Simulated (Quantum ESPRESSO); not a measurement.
Effort and miss along a sweep of ecutwfc: GeAs₂ (Pbam, 24 atoms in the cell)

Cell: a = 10.4194 Å, b = 15.0157 Å, c = 3.6730 Å, α = 90.00°, β = 90.00°, γ = 90.00°.

Level of theory: PBEsol, PSlibrary ultrasoft (PBE) pseudopotentials (plane waves; Quantum ESPRESSO).

Base settings: ecutwfc = 30 Ry; ecutrho = 180 Ry; occupations = smearing; smearing = gaussian; degauss = 0.00147 Ry; input_dft = pbesol; potentials = {Ge: Ge.pbe-n-rrkjus_psl.1.0.0.UPF, As: As.pbe-n-rrkjus_psl.1.0.0.UPF}; K_POINTS = automatic 2 1 3 0 0 0; conv_thr = 1e-10 Ry.

Misses are taken against the tightest run, 60 Ry (ecutrho: 180 Ry → 360 Ry), which need not be fully converged itself. The energy is the free energy per atom.

The count of work is k-points × plane waves × bands × iterations; it is no time, and leaves out set-up, grids and terms that scale otherwise. Core times come from one kind of shared machine and are given to one figure; runs under 30 s give none.

The starting cell comes from a database of computed structures (which also holds hypothetical and non-ambient phases and stackings), without a prior relaxation at this level. Its lattice was rescaled by a random factor within 2.5 % of one. In the base run, with a pressure of about 4 GPa the cell is away from its equilibrium volume at this level.

The runs (ecutwfc): 12 Ry (ecutrho: 180 Ry → 72 Ry) | 15 Ry (ecutrho: 180 Ry → 90 Ry) | 18 Ry (ecutrho: 180 Ry → 108 Ry) | 21 Ry (ecutrho: 180 Ry → 126 Ry) | 24 Ry (ecutrho: 180 Ry → 144 Ry) | 27 Ry (ecutrho: 180 Ry → 162 Ry) | 30 Ry | 34 Ry (ecutrho: 180 Ry → 204 Ry) | 39 Ry (ecutrho: 180 Ry → 234 Ry) | 45 Ry (ecutrho: 180 Ry → 270 Ry) | 52 Ry (ecutrho: 180 Ry → 312 Ry) | 60 Ry (ecutrho: 180 Ry → 360 Ry).

### Question
Which is the coarsest setting among those run that, with all tighter ones, holds the energy within 5 meV/atom of the reference, and what does it save?

### Answer
30 Ry, off by 3.7 meV/atom; it needs 0.33 of the reference's count of work and about 0.2 of the reference's time.

### Question
Which is the coarsest setting among those run that, with all tighter ones, holds the energy within 1 meV/atom of the reference, and what does it save?

### Answer
45 Ry (ecutrho: 180 Ry → 270 Ry), off by 0.50 meV/atom; its saving against the reference is no more than about a factor of 2 in the count of work.

### Question
For at most 0.2 times the reference's count of work, which run misses the energy least?

### Answer
18 Ry (ecutrho: 180 Ry → 108 Ry), with a miss of 31 meV/atom at a count of 0.15.

### Question
What does the step from 18 Ry (ecutrho: 180 Ry → 108 Ry) to 52 Ry (ecutrho: 180 Ry → 312 Ry) buy?

### Answer
It takes the miss in the energy from 31 to 0.22 meV/atom, for 4.9 times the count of work and roughly 6 times the time.

| ecutwfc | energy less reference (meV/atom) | pressure less reference (GPa) | largest difference in the force on any atom (eV/Å) | count of work / reference | core time / reference (rough) |
|---|---|---|---|---|---|
| 12 Ry (ecutrho: 180 Ry → 72 Ry) | 86.65 | -0.64 | 0.072 | 0.090 | – |
| 15 Ry (ecutrho: 180 Ry → 90 Ry) | 47.02 | 0.05 | 0.077 | 0.12 | 0.1 |
| 18 Ry (ecutrho: 180 Ry → 108 Ry) | 30.51 | 0.01 | 0.060 | 0.15 | 0.2 |
| 21 Ry (ecutrho: 180 Ry → 126 Ry) | 18.47 | -0.07 | 0.028 | 0.22 | 0.2 |
| 24 Ry (ecutrho: 180 Ry → 144 Ry) | 10.91 | -0.10 | 0.015 | 0.24 | 0.3 |
| 27 Ry (ecutrho: 180 Ry → 162 Ry) | 6.11 | -0.08 | 0.007 | 0.28 | 0.3 |
| 30 Ry | 3.66 | -0.04 | 0.005 | 0.33 | 0.2 |
| 34 Ry (ecutrho: 180 Ry → 204 Ry) | 2.15 | -0.02 | 0.002 | 0.43 | 0.5 |
| 39 Ry (ecutrho: 180 Ry → 234 Ry) | 1.16 | -0.01 | 0.001 | 0.52 | 0.6 |
| 45 Ry (ecutrho: 180 Ry → 270 Ry) | 0.50 | 0.00 | 0.000 | 0.65 | 0.8 |
| 52 Ry (ecutrho: 180 Ry → 312 Ry) | 0.22 | 0.00 | 0.000 | 0.75 | 0.9 |
| 60 Ry (ecutrho: 180 Ry → 360 Ry) | 0.00 | 0.00 | 0.000 | 1.0 | 1 |
